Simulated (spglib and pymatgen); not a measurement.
Space group I4mm (No. 107); a = b = 4.1476 Å, c = 10.5977 Å, α = β = γ = 90.00°

```json
[
 {"atom": "Gd", "site": "2a", "symmetry": "4mm", "x": "0.0000", "y": "0.0000", "z": "0.0008"},
 {"atom": "Al", "site": "2a", "symmetry": "4mm", "x": "0.0000", "y": "0.0000", "z": "0.4081"},
 {"atom": "Al", "site": "4b", "symmetry": "2mm.", "x": "0.0000", "y": "0.5000", "z": "0.2490"},
 {"atom": "Cu", "site": "2a", "symmetry": "4mm", "x": "0.0000", "y": "0.0000", "z": "0.6292"}
]
```

How many optical modes are there at Γ, of which symmetry, and which show in IR and Raman spectra?

Point group 4mm, 5 atoms in the primitive cell, 15 modes. Γ = 4A1 + B1 + 5E. Acoustic: A1 + E. IR active: 3A1 + 4E. Raman active: 3A1 + B1 + 4E. Silent: none. (Labels as in phonopy's character tables, standard setting.)

Can this crystal be polar, piezoelectric or chiral, and how many independent tensor components has it?


```
Item                                                                                    Value
------------------------  -------------------------------------------------------------------
Point group                                                                               4mm
Centre of inversion                                                                        no
Chiral (Sohncke) group                                                                     no
Spontaneous polarisation                                                allowed, components z
Dielectric tensor                                       2 independent; non-zero ε11, ε22, ε33
Piezoelectric tensor                          3 independent; non-zero d15, d24, d31, d32, d33
Elastic tensor            6 independent; non-zero C11, C12, C13, C22, C23, C33, C44, C55, C66
```

(Cartesian frame: a along x, b in the xy plane; Voigt indices.)

The structure is the DFT-relaxed one (GGA, GGA+U or r2SCAN) of Materials Project entry mp-1076933. By spglib and pymatgen, symprec 0.01 Å.
